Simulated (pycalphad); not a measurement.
All values are pycalphad results on the COST 507 light-alloy database (1999) (1 atm), not direct measurements. The database dates from 1999; later assessments differ in places, in temperatures and in the compounds included. Amounts are mole fractions of atoms. Kinetics are ignored, which matters at the lower temperatures.

Problem. Give the equilibrium state of Al-2.801Fe-0.9584Mn (wt.%) at 227 °C.

Solution. fcc, fraction 0.876, with <0.01 Fe, <0.01 Mn wt.%; AL6MN, fraction 0.113, with 18.2 Fe, 7.4 Mn wt.%; AL13FE4, fraction 0.010, with 37.7 Fe, 1.2 Mn wt.%.

Problem. Give the equilibrium state of Al-2.801Fe-0.9584Mn (wt.%) at 677 °C.

Solution. 
```
T = 950.00 K, P = 101325 Pa, N = 1 mol of atoms
G = -40946 J/mol, H = 27394 J/mol, S = 71.94 J/(mol K)  (SER reference)
chemical potentials (J/mol): Al -39150, Fe -139376, Mn -125046
phase             fraction      x(Al)      x(Fe)      x(Mn)
LIQUID              0.9760     0.9868     0.0090     0.0042
AL13FE4             0.0240     0.7626     0.2083     0.0291
```

Database names, with the compositions (at.%) that they take in these runs: AL13FE4: Al 76 Fe 21-23 Mn 1-3; AL6MN: Al 86 Fe 8-10 Mn 4-6.
